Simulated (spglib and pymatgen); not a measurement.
Film: Nb3Ru, Fm-3m (No. 225), a = b = c = 6.4637 Å, α = β = γ = 90.00°.

Substrate: GaN, P6₃mc (No. 186), a = b = 3.1889 Å, c = 5.1924 Å, α = β = 90.00°, γ = 120.00°; face (001).

### Question
How well do low-index faces of Nb3Ru match GaN (001)? Give a small common cell within about 3 % in length and 1 % in angle.

### Answer
One answer among several that fit: lattice matching after Zur and McGill, cells up to 250 Å², about 3 % in length and 1 % in angle, strain as put on the film; geometry alone, chemistry at the interface ignored.

| film face | film meshes | substrate meshes | area (Å²) | side 1 (Å) | side 2 (Å) | angle (°) | strain 1 (%) | strain 2 (%) |
|---|---|---|---|---|---|---|---|---|
| (001) | 5 | 12 | 105.7 | 6.38 | 16.87 | 79.1 | -1.3 | +2.4 |
| (110) | 6 | 20 | 176.1 | 11.05 | 15.94 | 90.0 | -1.3 | +0.7 |
| (111) | 9 | 19 | 167.3 | 13.90 | 13.90 | 60.0 | +1.4 | +1.4 |
| (211) | none | – | – | – | – | – | – | – |

GaN: The structure is the DFT-relaxed one (GGA, GGA+U or r2SCAN) of Materials Project entry mp-804.

Coordinates from mp-977434 of the Materials Project (computed, not measured). Worked out with spglib and pymatgen to 0.01 Å.
